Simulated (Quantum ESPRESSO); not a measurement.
Cost against accuracy: ecutwfc for MgGa3 (Pmm2, 4 atoms in the cell)

```xyz
4
Lattice="3.0053 0.0000 0.0000 0.0000 4.8875 0.0000 0.0000 0.0000 4.9386" Properties=species:S:1:pos:R:3 pbc="T T T"
Mg     0.0000     2.4438     1.6668
Ga     0.0000     0.0000     4.8887
Ga     1.5027     0.0000     2.4732
Ga     1.5027     2.4438     4.1410
```

Method: LDA (PZ), GBRV 1.5 ultrasoft (LDA) pseudopotentials (plane waves; Quantum ESPRESSO 7.5).

Base settings: ecutwfc = 50 Ry; ecutrho = 250 Ry; occupations = smearing; smearing = gauss; degauss = 0.0073499 Ry; potentials = {Mg: mg_lda_v1.4.uspp.F.UPF, Ga: ga_lda_v1.4.uspp.F.UPF}; K_POINTS = automatic 8 5 5 0 0 0; conv_thr = 1e-09 Ry; mixing_beta = 0.3.

Misses are taken against the tightest run, 100 Ry (ecutrho: 250 Ry → 500 Ry), which need not be fully converged itself. The energy is the free energy per atom.

The count of work is k-points × plane waves × bands × iterations; it is no time, and leaves out set-up, grids and terms that scale otherwise. Core times come from one kind of shared machine and are given to one figure; runs under 30 s give none.

The starting cell comes from a database of computed structures (which also holds hypothetical and non-ambient phases and stackings), without a prior relaxation at this level.

The runs (ecutwfc): 20 Ry (ecutrho: 250 Ry → 100 Ry) | 25 Ry (ecutrho: 250 Ry → 125 Ry) | 30 Ry (ecutrho: 250 Ry → 150 Ry) | 35 Ry (ecutrho: 250 Ry → 175 Ry) | 40 Ry (ecutrho: 250 Ry → 200 Ry) | 45 Ry (ecutrho: 250 Ry → 225 Ry) | 50 Ry | 57 Ry (ecutrho: 250 Ry → 285 Ry) | 65 Ry (ecutrho: 250 Ry → 325 Ry) | 75 Ry (ecutrho: 250 Ry → 375 Ry) | 88 Ry (ecutrho: 250 Ry → 440 Ry) | 100 Ry (ecutrho: 250 Ry → 500 Ry).

Task: Which is the coarsest setting among those run that, with all tighter ones, holds the energy within 5 meV/atom of the reference, and what does it save?

Result: 88 Ry (ecutrho: 250 Ry → 440 Ry), off by 2.4 meV/atom; its saving against the reference is no more than about a factor of 2 in the count of work.

Task: What does the step from 40 Ry (ecutrho: 250 Ry → 200 Ry) to 75 Ry (ecutrho: 250 Ry → 375 Ry) buy?

Result: It takes the miss in the energy from 55 to 9.9 meV/atom, for 2.6 times the count of work and roughly 3 times the time.

| ecutwfc | energy less reference (meV/atom) | pressure less reference (GPa) | largest difference in the force on any atom (eV/Å) | count of work / reference | core time / reference (rough) |
|---|---|---|---|---|---|
| 20 Ry (ecutrho: 250 Ry → 100 Ry) | 8369.72 | -377.65 | 0.048 | 0.093 | – |
| 25 Ry (ecutrho: 250 Ry → 125 Ry) | 1122.38 | -70.36 | 0.004 | 0.13 | – |
| 30 Ry (ecutrho: 250 Ry → 150 Ry) | 138.07 | -8.27 | 0.001 | 0.17 | – |
| 35 Ry (ecutrho: 250 Ry → 175 Ry) | 65.12 | -0.14 | 0.001 | 0.21 | 0.2 |
| 40 Ry (ecutrho: 250 Ry → 200 Ry) | 54.95 | -0.60 | 0.000 | 0.25 | 0.3 |
| 45 Ry (ecutrho: 250 Ry → 225 Ry) | 37.64 | -0.62 | 0.000 | 0.30 | 0.3 |
| 50 Ry | 27.82 | -0.14 | 0.000 | 0.36 | 0.4 |
| 57 Ry (ecutrho: 250 Ry → 285 Ry) | 24.86 | 0.08 | 0.000 | 0.43 | 0.4 |
| 65 Ry (ecutrho: 250 Ry → 325 Ry) | 20.31 | -0.20 | 0.000 | 0.53 | 0.5 |
| 75 Ry (ecutrho: 250 Ry → 375 Ry) | 9.86 | -0.27 | 0.000 | 0.65 | 0.6 |
| 88 Ry (ecutrho: 250 Ry → 440 Ry) | 2.41 | 0.03 | 0.000 | 0.83 | 0.9 |
| 100 Ry (ecutrho: 250 Ry → 500 Ry) | 0.00 | 0.00 | 0.000 | 1.0 | 1 |
